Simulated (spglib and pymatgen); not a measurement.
Fe2TeO5 structure problem

Space group P2₁/c (No. 14); a = 7.7770 Å, b = 5.0421 Å, c = 10.9544 Å, α = 90.00°, β = 102.99°, γ = 90.00°

```csv
atom,site,symmetry,x,y,z
Fe,4e,1,0.1851,0.0476,0.0920
Fe,4e,1,0.0302,0.0716,0.3689
Te,4e,1,0.6438,0.0609,0.1667
O,4e,1,0.1004,0.8733,0.2329
O,4e,1,0.2586,0.2974,0.4344
O,4e,1,0.9490,0.2499,0.0155
O,4e,1,0.5762,0.3800,0.3396
O,4e,1,0.2310,0.3989,0.1825
```

Primitive lattice vectors (Å):
```
 7.7770   0.0000   0.0000
 0.0000   5.0421   0.0000
-2.4631   0.0000  10.6739
```

Question: Compute the reciprocal basis b1, b2, b3 (a_i·b_j = 2π δ_ij).

Answer: rows in 1/Å:
```
0.8079  0.0000  0.1864
0.0000  1.2461  0.0000
0.0000  0.0000  0.5886
```

Zone volume 0.5926 Å⁻³.

Question: How many irreducible k-points remain of a Γ-centred 6×8×4 mesh, with time reversal?

Answer: 70 of 192.

Structure: Materials Project mp-560112, relaxed with DFT. By spglib and pymatgen, symprec 0.01 Å.
